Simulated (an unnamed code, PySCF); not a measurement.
Gas-phase reaction (SMILES): C=C([SiH3])COC [3-methoxyprop-1-en-2-ylsilane] + 6 [H][H] (H2) -> 4 C (CH4) + O (H2O) + [SiH4] (SiH4); energy of full hydrogenation.

Structures are relaxed separately at B3LYP-D3(BJ)/def2-TZVP in the unnamed code, one conformer each, not searched for the lowest. Cores are frozen in the correlated levels unless marked. Spin-orbit coupling is left out. Non-relativistic. Basis-set limits of correlation are two-point, X^-3; Hartree-Fock from the larger set. Thermal terms are rigid-rotor harmonic-oscillator values from B3LYP-D3(BJ) frequencies (PySCF) at 298.15 K and 1 atm. 1 Eh = 627.5095 kcal/mol.

```tsv
species	E, CCSD(T)/CBS(cc-pV(T+d)Z,cc-pV(Q+d)Z) (unnamed code) (Eh)	E, r2SCAN-D4/def2-TZVPD (unnamed code + dftd4) (Eh)	H - E (Eh)	G - E (Eh)
C=C([SiH3])COC	-522.41338	-523.04682	0.13757	0.09475
[H][H] (H2)	-1.17450	-1.17100	0.01336	-0.00144
C (CH4)	-40.45816	-40.49957	0.04840	0.02728
O (H2O)	-76.37426	-76.42298	0.02495	0.00353
[SiH4] (SiH4)	-291.45815	-291.85367	0.03520	0.01198
```

Task: Work out ΔE and ΔH, ΔG, ΔS and the equilibrium constant at 298.15 K at the first level, then ΔH at the second.

Result: 
1. ΔE = [4×(-40.45816) + (-76.37426) + (-291.45815)] - [(-522.41338) + 6×(-1.17450)] = -0.20467 Eh = -128.4 kcal/mol at CCSD(T)/CBS(cc-pV(T+d)Z,cc-pV(Q+d)Z).
2. The terms H - E add up to 0.03602 Eh, so ΔH = (-0.20467 + (0.03602))×627.5095 = -105.8 kcal/mol.
3. The terms G - E add up to 0.03852 Eh, so ΔG = -104.3 kcal/mol, and ΔS = (0.03602 - (0.03852))×627509.5/298.15 = -5.3 cal/(mol K).
4. log10 K = -ΔG/(RT ln 10) = 76.5, with RT ln 10 = 1.3642 kcal/mol.
5. At r2SCAN-D4/def2-TZVPD the same steps give ΔE = -126.8 and ΔH = -104.2 kcal/mol, a shift of +1.6 from the first level.
6. These values are not checked against measurement here, since the tables used lack a sound gas-phase enthalpy of formation for at least one species.
